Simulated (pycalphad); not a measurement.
Phase fractions of Cu-8Y (at.%)

Source of the numbers: pycalphad with the COST 507 light-alloy database (1999); pressure 1 atm. These are 1990s assessments: newer ones move some temperatures and phases. Amounts are mole fractions of atoms. Diffusion is slow at the low end, where real alloys seldom reach equilibrium.

```csv
T (°C),LIQUID,FCC_A1,CU6Y
927,1.000,-,-
847,-,0.383,0.617
767,-,?,?
687,-,0.399,0.601
607,-,0.408,0.592
527,-,0.416,0.584
447,-,0.425,0.575
367,-,?,?
287,-,0.443,0.557
```

Q: Fill in the missing entries.

A: 
- 767, FCC_A1: 0.391
- 767, CU6Y: 0.609
- 367, FCC_A1: 0.434
- 367, CU6Y: 0.566

Database names, with the compositions (at.%) that they take in these runs: CU6Y: Cu 86 Y 13. FCC_A1 is fcc.
